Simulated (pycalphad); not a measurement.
CALPHAD calculation (pycalphad, COST 507 light-alloy database (1999)), 1 atm. These are 1990s assessments: newer ones move some temperatures and phases.

Molar enthalpy of Al-4.51Zn-1.33Sn (at.%) in equilibrium (SER reference):

```
T (K)  H (kJ/mol)                     phases
-----  ----------  -------------------------
1100        34.65                     liquid
1050        33.06                     liquid
1000        31.48                     liquid
950         29.89                     liquid
925         29.10                     liquid
900         24.33               liquid + fcc
850         17.23               fcc + liquid
800         14.86               fcc + liquid
750         13.17               fcc + liquid
700         11.63               fcc + liquid
650         10.14               fcc + liquid
600          8.69               fcc + liquid
550          7.29               fcc + liquid
500          5.91               fcc + liquid
475          5.14             fcc + bct (Sn)
450          4.47             fcc + bct (Sn)
400          2.90  fcc + hcp (Zn) + bct (Sn)
350          1.46  fcc + hcp (Zn) + bct (Sn)
```

Cooling from 925 K to 475 K, across the freezing range, releases 24.0 kJ/mol, or 801 J/g. The slope is 32 J/(mol K) in the liquid and 27 J/(mol K) just below the solidus, where it includes any heat of precipitation. Liquidus 909 K, solidus 475 K. Changes were sought between steps of 25 K, so a narrower field can be missed.
